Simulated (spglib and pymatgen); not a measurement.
Film: K(PRu)2, I4/mmm (No. 139), a = b = 4.0231 Å, c = 12.4936 Å, α = β = γ = 90.00°.

Substrate: Cu, Fm-3m (No. 225), a = b = c = 3.5774 Å, α = β = γ = 90.00°; face (111).

### Question
Find a small coincidence cell for low-index faces of K(PRu)2 on Cu (111), and its misfit.

### Answer
Several could match; the one computed here: lattice matching after Zur and McGill, cells up to 250 Å², about 3 % in length and 1 % in angle, strain as put on the film; geometry alone, chemistry at the interface ignored.

| film face | film meshes | substrate meshes | area (Å²) | side 1 (Å) | side 2 (Å) | angle (°) | strain 1 (%) | strain 2 (%) |
|---|---|---|---|---|---|---|---|---|
| (001) | 8 | 23 | 127.5 | 9.12 | 14.08 | 82.8 | +1.4 | -2.9 |
| (100) | 4 | 38 | 210.6 | 13.39 | 16.59 | 71.5 | +2.0 | +3.1 |
| (110) | 6 | 40 | 221.7 | 12.65 | 17.53 | 90.0 | +1.2 | +2.7 |
| (101) | 5 | 24 | 133.0 | 9.12 | 15.18 | 73.9 | +2.3 | -1.4 |

Cu: Structure: Materials Project mp-30, relaxed with DFT.

The structure is the DFT-relaxed one (GGA, GGA+U or r2SCAN) of Materials Project entry mp-1207022. By spglib and pymatgen, symprec 0.01 Å.
